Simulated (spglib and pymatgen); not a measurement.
This cell was written in a non-standard basis with a shifted origin.

```yaml
crystal:
  lattice:
    - [-8.85361, 1.04403, -1.83963]
    - [-9.12753, 4.28005, 1.31521]
    - [1.01669, 1.08731, -4.27597]
  atoms:
    - { symbol: Pt, position: [0.28100, 0.03959, 0.31986] }
    - { symbol: Pt, position: [0.11433, 0.70626, 0.65320] }
    - { symbol: Pt, position: [0.43789, 0.70626, 0.65320] }
    - { symbol: Pt, position: [0.60456, 0.03959, 0.31986] }
    - { symbol: Sn, position: [0.35945, 0.37293, 0.98653] }
    - { symbol: Sn, position: [0.85945, 0.37293, 0.98653] }
    - { symbol: Y, position: [0.77611, 0.70626, 0.65320] }
    - { symbol: Y, position: [0.94278, 0.03959, 0.31986] }
```

Problem. Reduce this cell to its standard setting and name the space group.

Solution. Hexagonal, point group 6/mmm, Pearson symbol hP8; the primitive cell holds 8 atoms. Sites, in one of the equivalent choices of origin:

Space group P6₃/mmc (No. 194); a = b = 4.5277 Å, c = 9.1028 Å, α = β = 90.00°, γ = 120.00°

```
atom  site  symmetry       x       y       z
----  ----  --------  ------  ------  ------
Y       2c      -6m2  0.3333  0.6667  0.2500
Sn      2a      -3m.  0.0000  0.0000  0.0000
Pt      4f       3m.  0.6667  0.3333  0.0882
```

Coordinates from mp-1078547 of the Materials Project (computed, not measured). Worked out with spglib and pymatgen to 0.01 Å.
